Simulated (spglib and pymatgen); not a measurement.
## Li$_{6}$MgBr$_{8}$: one structure

```
Li6MgBr8
1.0
    0.00000     5.45922     5.45922
    5.45922     0.00000     5.45922
    5.45922     5.45922     0.00000
Li Mg Br
6 1 8
Direct
  0.00000   0.50000   0.00000
  0.50000   0.00000   0.00000
  0.50000   0.00000   0.50000
  0.00000   0.50000   0.50000
  0.00000   0.00000   0.50000
  0.50000   0.50000   0.00000
  0.00000   0.00000   0.00000
  0.25000   0.25000   0.25000
  0.75000   0.75000   0.75000
  0.24447   0.75553   0.24447
  0.75553   0.24447   0.75553
  0.24447   0.75553   0.75553
  0.75553   0.24447   0.24447
  0.24447   0.24447   0.75553
  0.75553   0.75553   0.24447
```

Task: Give the reciprocal lattice vectors (with 2π) and the volume of the Brillouin zone.

Result: rows in 1/Å:
```
-0.5755   0.5755   0.5755
 0.5755  -0.5755   0.5755
 0.5755   0.5755  -0.5755
```

Zone volume 0.7623 Å⁻³.

Task: Reduce the Γ-centred 5×5×5 Monkhorst–Pack mesh by symmetry and time reversal: how many points are left?

Result: 10 of 125.

Task: Which high-symmetry points and path would a band plot use?

Result: One answer among several that fit: the path of Hinuma et al. (seekpath, lattice type cF2): Γ–X, X–U, K–Γ, Γ–L, L–W, W–X.

| point | k1 | k2 | k3 |
|---|---|---|---|
| Γ | 0.0000 | 0.0000 | 0.0000 |
| X | 0.5000 | 0.0000 | 0.5000 |
| U | 0.6250 | 0.2500 | 0.6250 |
| K | 0.3750 | 0.3750 | 0.7500 |
| L | 0.5000 | 0.5000 | 0.5000 |
| W | 0.5000 | 0.2500 | 0.7500 |

Structure: Materials Project mp-29008, relaxed with DFT. (spglib and pymatgen; tolerance 0.01 Å.)
